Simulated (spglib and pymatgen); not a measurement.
Film: Y2AlSi2, Immm (No. 71), a = 4.0900 Å, b = 5.6644 Å, c = 8.7638 Å, α = β = γ = 90.00°.

Substrate: MgO, Fm-3m (No. 225), a = b = c = 4.1940 Å, α = β = γ = 90.00°; face (110).

### Question
Find a small coincidence cell for low-index faces of Y2AlSi2 on MgO (110), and its misfit.

### Answer
Several could match; the one computed here: lattice matching after Zur and McGill, cells up to 250 Å², about 3 % in length and 1 % in angle, strain as put on the film; geometry alone, chemistry at the interface ignored.

```csv
film face,film meshes,substrate meshes,area (Å²),side 1 (Å),side 2 (Å),angle (°),strain 1 (%),strain 2 (%)
(100),3,12,149.3,8.90,16.78,90.0,+1.5,-1.3
(010),1,3,37.3,4.19,8.90,90.0,+2.5,+1.5
(001),7,13,161.7,4.19,38.55,90.0,+2.5,-2.8
(110),6,15,186.6,8.90,20.97,90.0,+1.5,+0.0
```

MgO: Structure: Materials Project mp-1265, relaxed with DFT.

Coordinates from mp-10527 of the Materials Project (computed, not measured). By spglib and pymatgen, symprec 0.01 Å.
